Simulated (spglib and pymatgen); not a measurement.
Space group R-3, hexagonal axes (No. 148); a = 20.8517 Å, b = 20.8517 Å, c = 5.0045 Å, α = 90.00°, β = 90.00°, γ = 120.00°

```
atom  site  symmetry       x       y       z
----  ----  --------  ------  ------  ------
Al     18f         1  0.4681  0.0855  0.0283
P      18f         1  0.0506  0.2456  0.2093
O      18f         1  0.1108  0.2248  0.1958
O      18f         1  0.2416  0.2210  0.0705
O      18f         1  0.5844  0.0095  0.0150
O      18f         1  0.2036  0.0115  0.3931
```

Problem. Which reflections appear in the electron diffraction pattern down [011]?

Solution. one of each Friedel pair, out to 0.51 1/Å (kinematic intensities, thin crystal, no double diffraction; above 0.5 % of the strongest):

| hkl | g (1/Å) | d (Å) | I (%) |
|---|---|---|---|
| 300 | 0.166 | 6.019 | 36 |
| 0 1 -1 | 0.207 | 4.823 | 17 |
| 3 -1 1 | 0.248 | 4.036 | 40 |
| 600 | 0.332 | 3.010 | 88 |
| 6 -1 1 | 0.367 | 2.722 | 0.7 |
| 0 2 -2 | 0.415 | 2.411 | 40 |
| 3 -2 2 | 0.426 | 2.349 | 34 |
| 3 2 -2 | 0.467 | 2.142 | 1.4 |
| 6 -2 2 | 0.496 | 2.018 | 15 |
| 900 | 0.498 | 2.006 | 59 |
| 9 -1 1 | 0.514 | 1.947 | 100 |

The structure is the DFT-relaxed one (GGA, GGA+U or r2SCAN) of Materials Project entry mp-557604. (spglib and pymatgen; tolerance 0.01 Å.)
